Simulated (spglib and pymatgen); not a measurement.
# Cu$_{2}$B$_{3}$Ir$_{4}$ in Amm2

```cif
data_B6Cu4Ir8
_chemical_formula_sum 'Cu4 B6 Ir8'
_space_group_name_H-M_alt 'Amm2'
_space_group_IT_number 38
_space_group_name_Hall 'A 2 -2'
_cell_length_a 2.80809
_cell_length_b 2.83951
_cell_length_c 25.51908
_cell_angle_alpha 90.000
_cell_angle_beta 90.000
_cell_angle_gamma 90.000
loop_
_atom_site_label
_atom_site_type_symbol
_atom_site_symmetry_multiplicity
_atom_site_Wyckoff_symbol
_atom_site_fract_x
_atom_site_fract_y
_atom_site_fract_z
_atom_site_occupancy
Cu1 Cu 2 b 0.50000 0.50000 0.22338 1
Cu2 Cu 2 a 0.00000 0.00000 0.27880 1
B1 B 2 b 0.50000 0.50000 0.11830 1
B2 B 2 a 0.00000 0.00000 0.38520 1
B3 B 2 b 0.50000 0.50000 0.51022 1
Ir1 Ir 2 b 0.50000 0.50000 0.34925 1
Ir2 Ir 2 a 0.00000 0.00000 0.15192 1
Ir3 Ir 2 b 0.50000 0.50000 0.94898 1
Ir4 Ir 2 a 0.00000 0.00000 0.54995 1
```

### Question
Do the factor-group analysis of the Γ-point phonons.

### Answer
Point group mm2, 9 atoms in the primitive cell, 27 modes. Γ = 9A1 + 9B1 + 9B2. Acoustic: A1 + B1 + B2. IR active: 8A1 + 8B1 + 8B2. Raman active: 8A1 + 8B1 + 8B2. Silent: none. (Labels as in phonopy's character tables, standard setting.)

Structure: Materials Project mp-1225826, relaxed with DFT. Worked out with spglib and pymatgen to 0.01 Å.
